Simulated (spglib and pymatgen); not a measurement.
```cif
data_Bi16O56Ru16
_chemical_formula_sum 'Bi16 Ru16 O56'
_space_group_name_H-M_alt 'Fd-3m :1'
_space_group_IT_number 227
_space_group_name_Hall 'F 4d 2 3 -1d'
_cell_length_a 10.28109
_cell_length_b 10.28109
_cell_length_c 10.28109
_cell_angle_alpha 90.000
_cell_angle_beta 90.000
_cell_angle_gamma 90.000
loop_
_atom_site_label
_atom_site_type_symbol
_atom_site_symmetry_multiplicity
_atom_site_Wyckoff_symbol
_atom_site_fract_x
_atom_site_fract_y
_atom_site_fract_z
_atom_site_occupancy
Bi1 Bi 16 d 0.62500 0.62500 0.62500 1
Ru1 Ru 16 c 0.12500 0.12500 0.12500 1
O1 O 8 b 0.50000 0.50000 0.50000 1
O2 O 48 f 0.00000 0.00000 0.20377 1
```

**Question.** What layers does a cut along (211) meet, and what is the surface unit cell?

**Answer.** Surface mesh 7.270 Å × 17.807 Å, angle 90.0°, area 129.46 Å². The stacking repeats (up to a lateral shift) every 2.099 Å. Layers (atoms within 0.1 Å grouped), per mesh:

```
layer  height (Å)       atoms  formal charge  gap to next (Å)
-----  ----------  ----------  -------------  ---------------
1            0.00          O2             -4             0.39
2            0.39  Bi2 O2 Ru2            +10             0.39
3            0.78          O2             -4             0.47
4            1.24          O4             -8             0.19
5            1.44     Bi2 Ru2            +14             0.19
6            1.63          O4             -8             0.47
```

With formal charges Bi +3, Ru +4, O -2: every repeat unit of whole layers carries a dipole, Tasker type III (polar); the ideal cut needs charge compensation.

Coordinates from mp-23445 of the Materials Project (computed, not measured). (spglib and pymatgen; tolerance 0.01 Å.)
